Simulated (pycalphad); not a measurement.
Source of the numbers: pycalphad with the COST 507 light-alloy database (1999); pressure 1 atm. The database dates from 1999; later assessments differ in places, in temperatures and in the compounds included. Diffusion is slow at the low end, where real alloys seldom reach equilibrium.

Molar enthalpy of Ta-0.1035Ti (wt.%) in equilibrium (SER reference):

```
T (K)  H (kJ/mol)  phases
-----  ----------  ------
3500       140.08  LIQUID
3350       133.83  LIQUID
3300       131.74  LIQUID
3250        93.12  BCC_A2
3200        90.96  BCC_A2
3050        84.70  BCC_A2
2900        78.80  BCC_A2
2750        73.20  BCC_A2
2600        67.87  BCC_A2
2450        62.72  BCC_A2
2300        57.74  BCC_A2
2150        52.91  BCC_A2
2000        48.20  BCC_A2
1850        43.60  BCC_A2
1700        39.08  BCC_A2
1550        34.64  BCC_A2
1400        30.24  BCC_A2
1250        25.91  BCC_A2
1100        21.63  BCC_A2
950         17.42  BCC_A2
800         13.28  BCC_A2
650          9.23  BCC_A2
500          5.26  BCC_A2
```

Cooling from 3300 K to 3250 K, across the freezing range, releases 38.6 kJ/mol, or 214 J/g. The slope is 42 J/(mol K) in the liquid and 43 J/(mol K) just below the solidus, where it includes any heat of precipitation. Liquidus 3284 K, solidus 3274 K. Changes were sought between steps of 50 K, so a narrower field can be missed.

BCC_A2 is bcc.
